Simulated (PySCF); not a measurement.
Gas-phase reaction: 3 SiH + 2 H₂O = 2 H₂SiO + SiH₃

Energies from PySCF, thermal terms from the rigid-rotor harmonic-oscillator model, ideal gas at 1 bar. † marks an energy on the PBE0/def2-TZVP geometry and frequencies; other levels use their own. CCSD(T) freezes the core. Open shells (unrestricted): SiH (multiplicity 2), SiH₃ (multiplicity 2); the rest are closed-shell singlets. Spin-orbit splitting is ignored; it lowers the true energy and changes the entropy of SiH. H₂SiO: computed as isolated molecules; such fragments, hydroxides, amides, oligomers or adducts are transient or little studied in the gas. CCSD(T) isn't extrapolated to the basis-set limit. Warning, large T1 diagnostic: H₂SiO, SiH (CCSD(T)/def2-TZVPP†).

ωB97M-V/def2-TZVP† gives ΔH°(298 K) = -647 kJ.

Q: What do PBE0/def2-TZVP, BLYP/def2-TZVP†, CCSD(T)/def2-TZVPP† give?

A: PBE0/def2-TZVP: -633 kJ; BLYP/def2-TZVP†: -646 kJ; CCSD(T)/def2-TZVPP†: -613 kJ. For scale, ΔH°(298 K) is -647 kJ at this level, -671 kJ at ωB97X-V/def2-TZVP†, and runs from -1173 to -491 kJ over the 20 levels computed.
